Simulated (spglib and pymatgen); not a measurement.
```cif
data_B4F16Tl4
_chemical_formula_sum 'Tl4 B4 F16'
_space_group_name_H-M_alt 'Pnma'
_space_group_IT_number 62
_space_group_name_Hall '-P 2ac 2n'
_cell_length_a 9.07305
_cell_length_b 5.53944
_cell_length_c 7.25346
_cell_angle_alpha 90.000
_cell_angle_beta 90.000
_cell_angle_gamma 90.000
loop_
_atom_site_label
_atom_site_type_symbol
_atom_site_symmetry_multiplicity
_atom_site_Wyckoff_symbol
_atom_site_fract_x
_atom_site_fract_y
_atom_site_fract_z
_atom_site_occupancy
Tl1 Tl 4 c 0.18532 0.25000 0.16296 1
B1 B 4 c 0.06186 0.25000 0.69242 1
F1 F 8 d 0.07665 0.04293 0.80559 1
F2 F 4 c 0.17518 0.25000 0.56034 1
F3 F 4 c 0.07696 0.75000 0.39083 1
```

### Question
Decompose the zone-centre vibrations into irreducible representations and say which are IR or Raman active.

### Answer
Point group mmm, 24 atoms in the primitive cell, 72 modes. Γ = 11Ag + 7B1g + 11B2g + 7B3g + 7Au + 11B1u + 7B2u + 11B3u. Acoustic: B1u + B2u + B3u. IR active: 10B1u + 6B2u + 10B3u. Raman active: 11Ag + 7B1g + 11B2g + 7B3g. Silent: 7Au. (Labels as in phonopy's character tables, standard setting.)

The structure is the DFT-relaxed one (GGA, GGA+U or r2SCAN) of Materials Project entry mp-30548. (spglib and pymatgen; tolerance 0.01 Å.)
